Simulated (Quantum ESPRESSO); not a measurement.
```
CELL_PARAMETERS angstrom
      0.00000     5.69504     5.69504
      5.69504     0.00000     5.69504
      5.69504     5.69504     0.00000
ATOMIC_POSITIONS crystal
  Rb 0.75000 0.75000 0.75000
  Rb 0.25000 0.25000 0.25000
  Tl 0.50000 0.50000 0.50000
  Sb 0.00000 0.00000 0.00000
  Cl 0.76645 0.23355 0.23355
  Cl 0.23355 0.76645 0.76645
  Cl 0.23355 0.76645 0.23355
  Cl 0.76645 0.23355 0.76645
  Cl 0.23355 0.23355 0.76645
  Cl 0.76645 0.76645 0.23355
```
The cell comes from the Materials Project (a computed structure). It is Rb2TlSbCl6 in Fm-3m; whether this form has been observed was not checked. Stability against distortions was not tested.

A lattice sum over point charges, one formal value an element (Rb +1, Tl +1, Sb +3, Cl -1), with no Sternheimer factor, costs far less than a self-consistent run. Taken along the main axis of each site's self-consistent tensor, it gives:

```json
[
 {"site": "Cl (atoms 5, 6, 7, 8, 9, 10)", "V along that axis, point charges (a.u.)": "0.041"}
]
```

### Question
How do the values of a PBE PAW density (pw.x of a modified build of Quantum ESPRESSO, JTH datasets) with the all-electron reconstruction of Petrilli and co-workers compare?

### Answer
```json
[
 {"site": "Cl", "Vzz, PAW (a.u.)": "1.155", "PAW over point charges": "28"}
]
```
  Cores are frozen. Against all-electron runs on small test molecules, this scheme's |Vzz| missed by −3 to −9 % on Cl.
